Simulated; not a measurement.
# Si2Ru: a form to analyse

Data:

```
CELL_PARAMETERS angstrom
     -2.78287     2.78287     2.71402
      2.78287    -2.78287     2.71402
      2.78287     2.78287    -2.71402
ATOMIC_POSITIONS crystal
  Si 0.65156 0.15156 0.80312
  Si 0.84844 0.65156 0.50000
  Si 0.15156 0.34844 0.50000
  Si 0.34844 0.84844 0.19688
  Ru 0.25000 0.25000 0.00000
  Ru 0.75000 0.75000 0.00000
```

Question: Determine the space group and list the independent atoms.

Answer: Tetragonal, point group 4/mmm, Pearson symbol tI12; the primitive cell holds 6 atoms. Sites, in one of the equivalent choices of origin:

Space group I4/mcm (No. 140); a = 5.566 Å, b = 5.566 Å, c = 5.428 Å, α = 90.00°, β = 90.00°, γ = 90.00°

| atom | site | symmetry | x | y | z |
|---|---|---|---|---|---|
| Si | 8h | m.2m | 0.3484 | 0.1516 | 0.0000 |
| Ru | 4a | 422 | 0.0000 | 0.0000 | 0.2500 |

The structure was relaxed: r2SCAN, not spin-polarised, no dispersion term. This is a model phase: the elements were set into a structure type, and it need not exist. Analysis: spglib and pymatgen, 0.01 Å.
